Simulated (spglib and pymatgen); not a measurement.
Input:

```cif
data_O4Pr8Se8
_chemical_formula_sum 'Pr8 Se8 O4'
_space_group_name_H-M_alt 'P 1'
_space_group_IT_number 1
_cell_length_a 8.91985
_cell_length_b 7.38782
_cell_length_c 7.39591
_cell_angle_alpha 90.000
_cell_angle_beta 99.816
_cell_angle_gamma 90.000
loop_
_space_group_symop_operation_xyz
  'x, y, z'
loop_
_atom_site_label
_atom_site_type_symbol
_atom_site_fract_x
_atom_site_fract_y
_atom_site_fract_z
_atom_site_occupancy
Pr1 Pr 0.85745 0.94757 0.74637 1
Pr2 Pr 0.14255 0.05243 0.25363 1
Pr3 Pr 0.14255 0.44757 0.75363 1
Pr4 Pr 0.85745 0.55243 0.24637 1
Pr5 Pr 0.42519 0.85258 0.67362 1
Pr6 Pr 0.57481 0.14742 0.32638 1
Pr7 Pr 0.57481 0.35258 0.82638 1
Pr8 Pr 0.42519 0.64742 0.17362 1
Se1 Se 0.92233 0.27812 0.97109 1
Se2 Se 0.07767 0.72188 0.02891 1
Se3 Se 0.07767 0.77812 0.52891 1
Se4 Se 0.92233 0.22188 0.47109 1
Se5 Se 0.32027 0.37051 0.43120 1
Se6 Se 0.67973 0.62949 0.56880 1
Se7 Se 0.67973 0.87051 0.06880 1
Se8 Se 0.32027 0.12949 0.93120 1
O1 O 0.38580 0.91522 0.35066 1
O2 O 0.61420 0.08478 0.64934 1
O3 O 0.61420 0.41522 0.14934 1
O4 O 0.38580 0.58478 0.85066 1
```

Problem. What is the symmetry of this crystal? Give space group, standard cell and sites.

Solution. Monoclinic, point group 2/m, Pearson symbol mP20; the primitive cell holds 20 atoms. Sites, in one of the equivalent choices of origin:

Space group P2₁/c (No. 14); a = 8.920 Å, b = 7.388 Å, c = 7.396 Å, α = γ = 90.00°, β = 99.82°

```json
[
 {"atom": "Pr", "site": "4e", "symmetry": "1", "x": "0.1425", "y": "0.0524", "z": "0.2536"},
 {"atom": "Pr", "site": "4e", "symmetry": "1", "x": "0.5748", "y": "0.1474", "z": "0.3264"},
 {"atom": "Se", "site": "4e", "symmetry": "1", "x": "0.0777", "y": "0.7219", "z": "0.0289"},
 {"atom": "Se", "site": "4e", "symmetry": "1", "x": "0.3203", "y": "0.3705", "z": "0.4312"},
 {"atom": "O", "site": "4e", "symmetry": "1", "x": "0.6142", "y": "0.4152", "z": "0.1493"}
]
```

Structure: Materials Project mp-10925, relaxed with DFT. By spglib and pymatgen, symprec 0.01 Å.
